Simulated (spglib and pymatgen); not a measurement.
## Zr₂CN in R-3m

Space group R-3m, hexagonal axes (No. 166); a = b = 3.290 Å, c = 16.118 Å, α = β = 90.00°, γ = 120.00°

```csv
atom,site,symmetry,x,y,z
Zr,6c,3m,0.0000,0.0000,0.2509
C,3a,-3m,0.0000,0.0000,0.0000
N,3b,-3m,0.0000,0.0000,0.5000
```

Task: How many optical modes are there at Γ, of which symmetry, and which show in IR and Raman spectra?

Result: Point group -3m, 4 atoms in the primitive cell, 12 modes. Γ = A1g + Eg + 3A2u + 3Eu. Acoustic: A2u + Eu. IR active: 2A2u + 2Eu. Raman active: A1g + Eg. Silent: none. (Labels as in phonopy's character tables, standard setting.)

Structure: Materials Project mp-1215592, relaxed with DFT. Worked out with spglib and pymatgen to 0.01 Å.
